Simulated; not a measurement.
Output of an unnamed-code run (abridged):

```
WARN basis.ecutwfc = 420 eV, the default
WARN dft: RAYON_NUM_THREADS=1 ignored (pool sized by the plan → 1); use --threads N
Pseudopotentials: kind: paw
Pseudopotential: B, paw, valence charge 3
Pseudopotential: P, paw, valence charge 5
Crystal: 2 atoms, lattice volume = 22.248 Å³
Basis set: ecut = 420 eV, 411 PW (Γ), exchange–correlation on 48×48×48 points (8 copies of the dense FFT grid, shifted against one another)
Bands: 8, of which v1, the nominal top of the filled ones, is band 4 counted from 1 (3 counted from 0)
Symmetry: 24 space group operations
Space group: F-43m (ITA 216), of the structure as read, at distance tolerance 2.8e-5 Å
k-points: 84 of 2197 (time reversal used)
Initial density: superposition of atomic densities (chi_scale 0.1, normalization cell, long waves kept (reshape's long-wave potential 0.00 eV rms))
Initial wavefunctions: pseudopotential atomic-orbital guess
Eigensolver: davidson
Functional: x = pbe(κ = 0.804, μ = 0.2195149727645171), c = pbe(β = 0.06672455060314922)
SCF iter   1: F=—  HF=-913.223305 eV  |F-HF|=—  |Δ(HF+E_count)|=         —  Δρ=9.92e-2  dr2=2.44e0  ethr=3.10e-3  ⟨swp⟩=5.0  Hψ=4862  notcnv=0  defer=155
all-band conjugate gradients solve this SCF's bands
preconditioner: auto → none
SCF iter   2: F=—  HF=-912.453525 eV  |F-HF|=—  |Δ(HF+E_count)|=   7.70e-1  Δρ=3.14e-2  dr2=1.62e-1  ethr=3.10e-3  ⟨swp⟩=2.5  Hψ=1884  notcnv=0  defer=146
SCF iter   3: F=—  HF=-912.413424 eV  |F-HF|=—  |Δ(HF+E_count)|=   4.01e-2  Δρ=1.21e-2  dr2=2.06e-2  ethr=2.03e-3  ⟨swp⟩=3.0  Hψ=1188  notcnv=0  defer=155
SCF iter   4: F=—  HF=-912.410123 eV  |F-HF|=—  |Δ(HF+E_count)|=   3.30e-3  Δρ=1.52e-3  dr2=2.42e-4  ethr=2.58e-4  ⟨swp⟩=3.0  Hψ=1136  notcnv=0  defer=160
SCF iter   5: F=—  HF=-912.410176 eV  |F-HF|=—  |Δ(HF+E_count)|=   5.30e-5  Δρ=9.86e-5  dr2=1.19e-6  ethr=3.02e-6  ⟨swp⟩=2.9  Hψ=1148  notcnv=0  defer=160
SCF iter   6: F=—  HF=-912.410178 eV  |F-HF|=—  |Δ(HF+E_count)|=   1.88e-6  Δρ=1.27e-5  dr2=2.06e-8  ethr=1.25e-9  ⟨swp⟩=8.1  Hψ=4631  notcnv=0
SCF iter   7: F=-912.410178 eV  HF=-912.410178 eV  |F-HF|=2.96e-11  |Δ(HF+E_count)|=   2.27e-8  Δρ=7.41e-7  dr2=1.44e-10  ethr=2.57e-10  ⟨swp⟩=2.1  Hψ=2354  notcnv=0
SCF 1 converged in 7 iterations: F = -912.410178 eV  dr2 = 1.44e-10
SCF converged after 7 iterations
Free energy (F): -912.410178 eV
Harris-Foulkes:  -912.410178 eV  (|F-HF|=2.96e-11)
Internal energy: -912.410178 eV  (E = F + TS)
E sigma→0 (E₀):  -912.410178 eV
Fermi energy:    9.922026 eV
--- Per-component energies (eV) ---
  E_band       = 25.907340
  E_kinetic    = 123.178711
  E_local      = -57.973613  (includes V_loc(G=0)·N_el)
  E_nonlocal   = 40.088274
  E_hartree    = 16.551270
  E_xc         = -107.681892
  E_vxc        = -102.202813  (∫ρ·V_xc dr)
  E_paw        = -636.388588  (= ΣΔE_a)
  E_vpaw       = -10.285689  (= ΣTr[D̂ρ^β])
  E_aug_tail   = 0.000006  (compensation charges beyond the density's cutoff)
  E_ewald      = -290.184345
  E_smearing   = -0.000000  (= −TS)
  E_closure    = -0.000000  (closes the sum)
  Σ components = -912.410178   (vs F -912.410178, Δ=0.00e0)
--- Forces (eV/Å), atoms counted from 1 ---
  atom   1  B      0.00000000     0.00000000    -0.00000000
  atom   2  P     -0.00000000     0.00000000    -0.00000000
  max |Σ_I F_I| component: 2.59e-16 eV/Å
--- Stress (GPa, compression-positive) ---
       10.030403      -0.000000      -0.000000
       -0.000000      10.030403       0.000000
        0.000000       0.000000      10.030403
  P = ⅓ Tr σ = 10.0304 GPa (100.304 kbar)
  The stress holds the Pulay correction. Without it, at fixed plane waves, as pw.x and ABINIT print it: P = 9.9513 GPa
--- Band table (eV; the first three rows and the last of 84) ---
  k-point 0: bands = ["-5.9769", "9.9220", "9.9220", "9.9220", "13.4039", "13.4039", "13.4039", "18.0465"]
  k-point 1: bands = ["-5.8658", "9.0635", "9.7293", "9.7293", "13.6699", "13.6699", "13.7482", "18.3309"]
  k-point 2: bands = ["-5.5348", "7.3228", "9.3079", "9.3079", "14.0957", "14.2425", "14.2425", "19.0514"]
  k-point 83: bands = ["-0.6934", "1.7327", "3.8133", "4.5333", "15.0462", "16.3826", "17.2817", "18.5800"]
```

The structure:

```
CELL_PARAMETERS angstrom
      0.00000     2.23231     2.23231
      2.23231     0.00000     2.23231
      2.23231     2.23231     0.00000
ATOMIC_POSITIONS crystal
  B  0.00000 0.00000 0.00000
  P  0.25000 0.25000 0.25000
```

### Question
Write an input that gives this output.

### Answer
Other spellings and defaults could give the same log, and not every line can be read from it. The input that was run (DFT, PBE, plane waves, PAW files):

Input for the unnamed code:
```yaml
crystal:
  lattice:
    - [0.000000, 2.232306, 2.232306]
    - [2.232306, 0.000000, 2.232306]
    - [2.232306, 2.232306, 0.000000]
  atoms:
    - { symbol: B, position: [0.000000, 0.000000, 0.000000] }
    - { symbol: P, position: [0.250000, 0.250000, 0.250000] }
kpoints:
  mp_grid:
    grid: [13, 13, 13]
hamiltonian:
  xc: pbe
  pseudopotentials:
    paw: { folder: ./paw }
    kind: paw
scf:
  occupations:
    method: fixed
output:
  forces: true
  eigenvalues: true
  stress: true
```

The starting cell comes from a database of computed structures (which also holds hypothetical and non-ambient phases and stackings), without a prior relaxation at this level. Its lattice was rescaled by a random factor within 2.5 % of one. With a pressure of about 10 GPa the cell is away from its equilibrium volume at this level. The unnamed code's pressure includes its estimate of the finite-basis (Pulay) stress.

The unnamed code is an electronic-structure program.
